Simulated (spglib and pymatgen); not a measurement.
BaSr(SnO$_{3}$)$_{2}$ in P4/mmm

Space group P4/mmm (No. 123); a = b = 4.146 Å, c = 8.295 Å, α = β = γ = 90.00°

```tsv
atom	site	symmetry	x	y	z
Ba	1c	4/mmm	0.5000	0.5000	0.0000
Sr	1d	4/mmm	0.5000	0.5000	0.5000
Sn	2g	4mm	0.0000	0.0000	0.2528
O	1a	4/mmm	0.0000	0.0000	0.0000
O	1b	4/mmm	0.0000	0.0000	0.5000
O	4i	2mm.	0.0000	0.5000	0.2567
```

Decompose the zone-centre vibrations into irreducible representations and say which are IR or Raman active.

Point group 4/mmm, 10 atoms in the primitive cell, 30 modes. Γ = 2A1g + B1g + 3Eg + 6A2u + B2u + 7Eu. Acoustic: A2u + Eu. IR active: 5A2u + 6Eu. Raman active: 2A1g + B1g + 3Eg. Silent: B2u. (Labels as in phonopy's character tables, standard setting.)

Structure: Materials Project mp-1227742, relaxed with DFT. By spglib and pymatgen, symprec 0.01 Å.
